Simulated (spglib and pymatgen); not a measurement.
```yaml
crystal:
  lattice:
    - [8.79461, 0.00000, 0.00000]
    - [0.00000, 8.79461, 0.00000]
    - [0.00000, 0.00000, 8.07054]
  atoms:
    - { symbol: Ca, position: [0.14540, 0.14540, 0.00000] }
    - { symbol: Ca, position: [0.85460, 0.85460, 0.00000] }
    - { symbol: Ca, position: [0.35460, 0.64540, 0.50000] }
    - { symbol: Ca, position: [0.64540, 0.35460, 0.50000] }
    - { symbol: Ca, position: [0.19928, 0.19928, 0.50000] }
    - { symbol: Ca, position: [0.80072, 0.80072, 0.50000] }
    - { symbol: Ca, position: [0.30072, 0.69928, 0.00000] }
    - { symbol: Ca, position: [0.69928, 0.30072, 0.00000] }
    - { symbol: Ca, position: [0.00000, 0.50000, 0.25000] }
    - { symbol: Ca, position: [0.00000, 0.50000, 0.75000] }
    - { symbol: Ca, position: [0.50000, 0.00000, 0.25000] }
    - { symbol: Ca, position: [0.50000, 0.00000, 0.75000] }
    - { symbol: Cd, position: [0.37606, 0.37606, 0.80697] }
    - { symbol: Cd, position: [0.62394, 0.62394, 0.19303] }
    - { symbol: Cd, position: [0.12394, 0.87606, 0.30697] }
    - { symbol: Cd, position: [0.87606, 0.12394, 0.69303] }
    - { symbol: Cd, position: [0.62394, 0.62394, 0.80697] }
    - { symbol: Cd, position: [0.37606, 0.37606, 0.19303] }
    - { symbol: Cd, position: [0.87606, 0.12394, 0.30697] }
    - { symbol: Cd, position: [0.12394, 0.87606, 0.69303] }
```

**Question.** Convert this structure to an XYZ file.

**Answer.** 
```xyz
20
Lattice="8.7946 0.0000 0.0000 0.0000 8.7946 0.0000 0.0000 0.0000 8.0705" Properties=species:S:1:pos:R:3 pbc="T T T"
Ca     1.2787     1.2787     0.0000
Ca     7.5159     7.5159     0.0000
Ca     3.1186     5.6760     4.0353
Ca     5.6760     3.1186     4.0353
Ca     1.7526     1.7526     4.0353
Ca     7.0420     7.0420     4.0353
Ca     2.6447     6.1499     0.0000
Ca     6.1499     2.6447     0.0000
Ca     0.0000     4.3973     2.0176
Ca     0.0000     4.3973     6.0529
Ca     4.3973     0.0000     2.0176
Ca     4.3973     0.0000     6.0529
Cd     3.3073     3.3073     6.5127
Cd     5.4873     5.4873     1.5579
Cd     1.0900     7.7046     2.4774
Cd     7.7046     1.0900     5.5931
Cd     5.4873     5.4873     6.5127
Cd     3.3073     3.3073     1.5579
Cd     7.7046     1.0900     2.4774
Cd     1.0900     7.7046     5.5931
```

The structure is the DFT-relaxed one (GGA, GGA+U or r2SCAN) of Materials Project entry mp-18167. Analysis: spglib and pymatgen, 0.01 Å.
